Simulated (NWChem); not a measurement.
```csv
,SMILES,formula,geometry optimised at
A,[SiH3][Cd][Cl],CdSiH3Cl,PBE0/def2-SVP
B,[CH3][Mg][S]C,C2H6MgS,PBE0/def2-SVP
C,[OH][V]([OH])([F])=[S],VH2SO2F,PBE0/def2-SVP
D,O[SiH2]S,SiH4SO,PBE0/def2-SVP
```

### Question
Rank by dipole moment, lowest first, as NWChem gives it at r2SCAN/def2-SVP; def2 core potentials past Kr. Flexible species stand in one conformer each, which need not be the lowest.

### Answer
D (0.91 D), B (1.72 D), C (2.18 D), A (2.59 D)
